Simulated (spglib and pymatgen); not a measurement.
Space group Pm-3m (No. 221); a = b = c = 4.752 Å, α = β = γ = 90.00°

| atom | site | symmetry | x | y | z |
|---|---|---|---|---|---|
| Lu | 3d | 4/mm.m | 0.0000 | 0.0000 | 0.5000 |
| Pb | 1b | m-3m | 0.5000 | 0.5000 | 0.5000 |
| C | 1a | m-3m | 0.0000 | 0.0000 | 0.0000 |

Q: List all atoms of the conventional cell.

A: 5 atoms, in fractional coordinates:

| atom | x | y | z |
|---|---|---|---|
| Lu | 0.0000 | 0.0000 | 0.5000 |
| Lu | 0.0000 | 0.5000 | 0.0000 |
| Lu | 0.5000 | 0.0000 | 0.0000 |
| Pb | 0.5000 | 0.5000 | 0.5000 |
| C | 0.0000 | 0.0000 | 0.0000 |

Coordinates from mp-1206877 of the Materials Project (computed, not measured). (spglib and pymatgen; tolerance 0.01 Å.)
